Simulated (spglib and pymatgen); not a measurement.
# Nb$_{6}$V$_{3}$Ni$_{3}$C$_{2}$: one structure

Space group Imm2 (No. 44); a = 8.171 Å, b = 8.195 Å, c = 11.604 Å, α = β = γ = 90.00°

```
atom  site  symmetry       x       y       z
----  ----  --------  ------  ------  ------
Nb      2b       mm2  0.0000  0.5000  0.0686
Nb      2b       mm2  0.5000  0.0000  0.1889
Nb      8e         1  0.3092  0.1893  0.3737
Nb      2a       mm2  0.0000  0.0000  0.9391
Nb      2a       mm2  0.0000  0.0000  0.3169
Nb      8e         1  0.1909  0.1896  0.1235
V       4d       m..  0.5000  0.2478  0.0053
V       4c       .m.  0.2422  0.0000  0.7514
V       4d       m..  0.0000  0.3379  0.2942
Ni      4c       .m.  0.1538  0.5000  0.4532
Ni      4d       m..  0.0000  0.1548  0.7008
Ni      4c       .m.  0.1576  0.0000  0.5461
C       4d       m..  0.0000  0.2494  0.9997
C       4c       .m.  0.2486  0.0000  0.2483
```

Primitive lattice vectors (Å):
```
-4.0854   4.0973   5.8019
 4.0854  -4.0973   5.8019
 4.0854   4.0973  -5.8019
```

### Question
Compute the reciprocal basis b1, b2, b3 (a_i·b_j = 2π δ_ij).

### Answer
rows in 1/Å:
```
0.0000  0.7668  0.5415
0.7690  0.0000  0.5415
0.7690  0.7668  0.0000
```

Zone volume 0.6385 Å⁻³.

### Question
Reduce the Γ-centred 8×8×8 Monkhorst–Pack mesh by symmetry and time reversal: how many points are left?

### Answer
95 of 512.

### Question
Give a standard band path and its points in this reciprocal basis.

### Answer
Several could match; the one computed here: the path of Hinuma et al. (seekpath, lattice type oI1): Γ–X, X–F_2, Σ_0–Γ, Γ–Y_0, U_0–X, Γ–R, R–W, W–S, S–Γ, Γ–T, T–W.

```
point       k1       k2       k3
-----  -------  -------  -------
Γ       0.0000   0.0000   0.0000
X       0.5000   0.5000  -0.5000
F_2     0.3740   0.6260  -0.3740
Σ_0    -0.3740   0.3740   0.3740
Y_0     0.3747  -0.3747   0.3747
U_0     0.6253   0.3747  -0.3747
R       0.0000   0.5000   0.0000
W       0.2500   0.2500   0.2500
S       0.5000   0.0000   0.0000
T       0.0000   0.0000   0.5000
```

Structure: Materials Project mp-1220550, relaxed with DFT. Analysis: spglib and pymatgen, 0.01 Å.
